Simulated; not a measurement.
A set of related cells and their size of the site moment on Co.

Cell A: a slab of Co (hcp, P6₃/mmc) cut along (0001), 6 atoms, hexagonal cell of 2.49 Å (5.4 Å²), symmetry P-3m1 within 0.02 Å, 10.0 Å thick under 16 Å of vacuum, in-plane vectors held at the crystal's; planes from bottom to top: Co × 6; all atoms within 0.5 Å of the crystal's sites, in a cell too small to show a reconstruction, k-point mesh 21×21×1.
```
Co
1.0
    2.49334     0.00000     0.00000
    1.24667     2.15929     0.00000
    0.00000     0.00000    26.06987
Co
6
Direct
  0.66667   0.66667   0.30802
  0.00000   0.00000   0.38312
  0.66667   0.66667   0.46174
  0.00000   0.00000   0.53826
  0.66667   0.66667   0.61688
  0.00000   0.00000   0.69198
```

Cell B: a slab of Co (hcp, P6₃/mmc) cut along (0001), 10 atoms, hexagonal cell of 2.49 Å (5.4 Å²), symmetry P-3m1 within 0.02 Å, 18.1 Å thick under 16 Å of vacuum, in-plane vectors held at the crystal's; planes from bottom to top: Co × 10; all atoms within 0.5 Å of the crystal's sites, in a cell too small to show a reconstruction, k-point mesh 21×21×1.
```
CELL_PARAMETERS angstrom
      2.49334     0.00000     0.00000
      1.24667     2.15929     0.00000
      0.00000     0.00000    34.12577
ATOMIC_POSITIONS crystal
  Co 0.66667 0.66667 0.23504
  Co 0.00000 0.00000 0.29245
  Co 0.66667 0.66667 0.35238
  Co 0.00000 0.00000 0.41116
  Co 0.66667 0.66667 0.47051
  Co 0.00000 0.00000 0.52949
  Co 0.66667 0.66667 0.58884
  Co 0.00000 0.00000 0.64762
  Co 0.66667 0.66667 0.70755
  Co 0.00000 0.00000 0.76496
```

Cell C: a slab of Co (hcp, P6₃/mmc) cut along (0001), 24 atoms, hexagonal cell of 2.49 Å (5.4 Å²), symmetry P-3m1 within 0.02 Å, 46.3 Å thick under 16 Å of vacuum, in-plane vectors held at the crystal's; planes from bottom to top: Co × 24; all atoms within 0.5 Å of the crystal's sites, in a cell too small to show a reconstruction, k-point mesh 21×21×1.
```xyz
24
Lattice="2.4933 0.0000 0.0000 1.2467 2.1593 0.0000 0.0000 0.0000 62.3214" Properties=species:S:1:pos:R:3 pbc="T T T"
Co     2.4933     1.4395     7.9905
Co     0.0000     0.0000     9.9501
Co     2.4933     1.4395    11.9951
Co     0.0000     0.0000    14.0013
Co     2.4933     1.4395    16.0254
Co     0.0000     0.0000    18.0405
Co     2.4933     1.4395    20.0599
Co     0.0000     0.0000    22.0778
Co     2.4933     1.4395    24.0964
Co     0.0000     0.0000    26.1147
Co     2.4933     1.4395    28.1331
Co     0.0000     0.0000    30.1515
Co     2.4933     1.4395    32.1699
Co     0.0000     0.0000    34.1883
Co     2.4933     1.4395    36.2067
Co     0.0000     0.0000    38.2251
Co     2.4933     1.4395    40.2437
Co     0.0000     0.0000    42.2615
Co     2.4933     1.4395    44.2809
Co     0.0000     0.0000    46.2961
Co     2.4933     1.4395    48.3201
Co     0.0000     0.0000    50.3263
Co     2.4933     1.4395    52.3713
Co     0.0000     0.0000    54.3310
```

Computed with an electronic-structure code (plane waves, PAW), the program's default PAW set, cutoff 420 eV, 500 eV for r2SCAN. The structures are at rest with PBE, within the held lattices; other levels are single points on them. Neutral cells; Fermi-Dirac smearing of at most 0.10 eV in the solids, energies taken to zero width. The lattices are those relaxed with PBE, so at other levels the solids can be strained, which adds to the spread. Larger cells are relaxed from a start prepared with the learned potential CHGNet till forces fall under 0.03 eV/Å, which some starts already meet. No structure search was made; lower ones may exist. Spin states are those reached from the starting moments, not proven ground states. No correction for cell size. A dispersion term ran beside these levels; it doesn't touch the electrons. Spin density integrated in a sphere around each atom; mean over the atoms, with the range where they differ.

Q: Predict the size of the site moment on Co (μB) of each cell with PBE.

A: 
| system | PBE |
|---|---|
| A | 1.73 (1.69 to 1.78) |
| B | 1.71 (1.69 to 1.78) |
| C | 1.70 (1.68 to 1.78) |

With PBE the value differs by no more than 0.03 μB between the cells.

Q: Does the picture change with the functional?

A: 
```
system               r2SCAN
------  -------------------
A       1.93 (1.90 to 1.98)
B       1.92 (1.90 to 1.98)
C       1.91 (1.90 to 1.98)
```

With r2SCAN the value differs by no more than 0.02 μB between the cells.

The program is a code for electronic structure.
